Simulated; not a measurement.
A user runs the unnamed code on a (100) slab of WS (parent structure as set up here; 8 atoms in the cell) and asks whether the run is sound. The aim is a self-consistent single point with DFT, PBE, plane waves, default PAW files.

Cell that was meant: a = 3.6739 Å, b = 5.1957 Å, c = 19.7935 Å, α = 90.00°, β = 90.00°, γ = 135.00°.

Part of the input:

Input for the unnamed code:
```yaml
    - [-3.673889, 3.673889, 0.000000]
    - [0.000000, 0.000000, 19.793500]
  atoms:
    - { symbol: S, position: [0.000000, 0.000000, 8.597802] }
    - { symbol: S, position: [-1.836944, 1.836944, 6.000004] }
    - { symbol: S, position: [0.000000, 0.000000, 13.793496] }
    - { symbol: S, position: [-1.836944, 1.836944, 11.195698] }
    - { symbol: W, position: [0.000000, 0.000000, 6.000004] }
    - { symbol: W, position: [-1.836944, 1.836944, 8.597802] }
    - { symbol: W, position: [0.000000, 0.000000, 11.195698] }
    - { symbol: W, position: [-1.836944, 1.836944, 13.793496] }
basis:
  ecutwfc: 420.0
kpoints:
```

Output (repeated stretches shortened):

```
WARN dft: RAYON_NUM_THREADS=1 ignored (pool sized by the plan → 1); use --threads N
Pseudopotentials: kind: paw
   [... lines left out ...]
Bands: 48, of which v1, the nominal top of the filled ones, is band 40 counted from 1 (39 counted from 0)
Symmetry: 2 space group operations
Space group: P-1 (ITA 2), of the structure as read, at distance tolerance 6.4e-5 Å
k-points: 85 of 169
Initial density: superposition of atomic densities (neutral atoms: chi_scale 0, normalization atom), corrected by the library's trained network
Initial wavefunctions: pseudopotential atomic-orbital guess
Eigensolver: davidson
Functional: x = pbe(κ = 0.804, μ = 0.2195149727645171), c = pbe(β = 0.06672455060314922)
SCF iter   1: F=—  HF=-45012.156543 eV  |F-HF|=—  |Δ(HF+E_count)|=         —  Δρ=5.37e-2  dr2=3.88e1  ethr=1.77e-3  ⟨swp⟩=6.8  Hψ=22563  notcnv=0
all-band conjugate gradients solve this SCF's bands
preconditioner: auto → LDOS
SCF iter   2: F=—  HF=-45011.229556 eV  |F-HF|=—  |Δ(HF+E_count)|=   9.27e-1  S|Δr|=    0.00e0  Δρ=2.08e-2  dr2=1.80e0  ethr=1.77e-3  ⟨swp⟩=3.0  Hψ=9207  notcnv=0
   [... lines left out ...]
SCF iter   7: F=—  HF=-45010.959813 eV  |F-HF|=—  |Δ(HF+E_count)|=   1.65e-6  S|Δr|=    0.00e0  Δρ=5.07e-5  dr2=1.05e-5  ethr=1.68e-7  ⟨swp⟩=2.0  Hψ=6166  notcnv=0
SCF iter   8: F=—  HF=-45010.959526 eV  |F-HF|=—  |Δ(HF+E_count)|=   2.87e-4  S|Δr|=    0.00e0  Δρ=1.62e-5  dr2=8.55e-7  ethr=1.32e-8  ⟨swp⟩=2.0  Hψ=5996  notcnv=0
SCF iter   9: F=-45010.959527 eV  HF=-45010.959527 eV  |F-HF|=2.66e-8  |Δ(HF+E_count)|=   7.10e-7  S|Δr|=    0.00e0  Δρ=4.53e-6  dr2=9.96e-8  ethr=1.25e-10  ⟨swp⟩=8.4  Hψ=19440  notcnv=0
SCF 1 converged in 9 iterations: F = -45010.959527 eV  dr2 = 9.96e-8
Stability not checked (fill_not_monotonic)
Free energy (F): -45010.959527 eV
Internal energy: -45010.969021 eV  (E = F + TS)
E sigma→0 (E₀):  -45010.962692 eV
Entropy (-TS):   0.009495 eV (1.187 meV/atom)
Fermi energy:    5.090246 eV
--- Forces (eV/Å), atoms counted from 1 ---
  atom   1  S   -122.28935335    60.85901749     0.07270505
  atom   2  S    122.31173816   -60.97393577     0.09920397
  atom   3  S   -122.31173816    60.97393577    -0.09920397
   [... lines left out ...]
  atom   8  W    122.23991469   -60.89433105    -0.43550871
--- Stress (GPa, compression-positive) ---
      347.605103    -175.027313       0.158164
     -175.027312      78.241639      -0.168222
        0.158173      -0.168226      -6.315973
  P = ⅓ Tr σ = 139.8436 GPa (1398.436 kbar)
  The stress holds the Pulay correction. Without it, at fixed plane waves, as pw.x and ABINIT print it: P = 139.7876 GPa
```

Question: Is anything amiss in this input, and did it matter?

Answer: The run is not sound. The fault is fractional and Cartesian coordinates mixed up. Numbers meant as fractions of the cell vectors were read as lengths, or the reverse, so the atoms sit in the wrong places. To fix it, make label and numbers agree, by changing either. The run converged in 9 iterations without an error; against the sound input the free energy goes up by 16.0 eV/atom and the largest force goes from 2.519 to 136.7 eV/Å.

The sound input it was made from differs as follows (other fixes are possible):
```diff
-    - { symbol: S, position: [0.000000, 0.000000, 8.597802] }
-    - { symbol: S, position: [-1.836944, 1.836944, 6.000004] }
-    - { symbol: S, position: [0.000000, 0.000000, 13.793496] }
-    - { symbol: S, position: [-1.836944, 1.836944, 11.195698] }
-    - { symbol: W, position: [0.000000, 0.000000, 6.000004] }
-    - { symbol: W, position: [-1.836944, 1.836944, 8.597802] }
-    - { symbol: W, position: [0.000000, 0.000000, 11.195698] }
-    - { symbol: W, position: [-1.836944, 1.836944, 13.793496] }
+    - { symbol: S, position: [0.000000, 0.000000, 0.434375] }
+    - { symbol: S, position: [0.000000, 0.500000, 0.303130] }
+    - { symbol: S, position: [0.000000, 0.000000, 0.696870] }
+    - { symbol: S, position: [0.000000, 0.500000, 0.565625] }
+    - { symbol: W, position: [0.000000, 0.000000, 0.303130] }
+    - { symbol: W, position: [0.000000, 0.500000, 0.434375] }
+    - { symbol: W, position: [0.000000, 0.000000, 0.565625] }
+    - { symbol: W, position: [0.000000, 0.500000, 0.696870] }
```

With that input, the run converged in 8 iterations: free energy E − TS (on the zero of these files) -45138.7813 eV; Fermi level (on the code's own zero) 5.97 eV; pressure averaged over the cell with its vacuum -11.98 GPa; largest force (vector length) 2.519 eV/Å (DFT, PBE, plane waves, default PAW files).

On the sound input: the starting cell was generated: these elements placed on a structure prototype, without a prior relaxation; it need not be a known phase or ordering of this composition. The slab is cut from that crystal, and its faces are unrelaxed. Spin-orbit coupling is off. Spin polarisation is off. Forces in this geometry exceed 1 eV/Å.
